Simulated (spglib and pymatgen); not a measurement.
**NaNd(MoO₄)₂: a form to analyse**

```
NaNd(MoO4)2
1.0
   -2.67491     2.67491     5.82951
    2.67491    -2.67491     5.82951
    2.67491     2.67491    -5.82951
Na Nd Mo O
1 1 2 8
Direct
  0.75000   0.25000   0.50000
  0.50000   0.50000   0.00000
  0.25000   0.75000   0.50000
  0.00000   0.00000   0.00000
  0.19593   0.59601   0.11754
  0.40399   0.52153   0.59992
  0.47847   0.07839   0.88246
  0.92161   0.80407   0.40008
  0.32574   0.92956   0.09210
  0.07044   0.16254   0.39618
  0.83746   0.23364   0.90790
  0.76636   0.67426   0.60382
```

Problem. Give the reciprocal lattice vectors (with 2π) and the volume of the Brillouin zone.

Solution. rows in 1/Å:
```
0.0000  1.1745  0.5389
1.1745  0.0000  0.5389
1.1745  1.1745  0.0000
```

Zone volume 1.487 Å⁻³.

Problem. Reduce the Γ-centred 12×12×12 Monkhorst–Pack mesh by symmetry and time reversal: how many points are left?

Solution. 242 of 1728.

Problem. Which high-symmetry points and path would a band plot use?

Solution. This is not unique; one that fits is the path of Hinuma et al. (seekpath, lattice type tI2): Γ–X, X–P, P–N, N–Γ, Γ–M, M–S, S_0–Γ, X–R, G–M.

```tsv
point	k1	k2	k3
Γ	0.0000	0.0000	0.0000
X	0.0000	0.0000	0.5000
P	0.2500	0.2500	0.2500
N	0.0000	0.5000	0.0000
M	0.5000	0.5000	-0.5000
S	0.3026	0.6974	-0.3026
S_0	-0.3026	0.3026	0.3026
R	-0.1053	0.1053	0.5000
G	0.5000	0.5000	-0.1053
```

Coordinates from mp-1220980 of the Materials Project (computed, not measured). By spglib and pymatgen, symprec 0.01 Å.
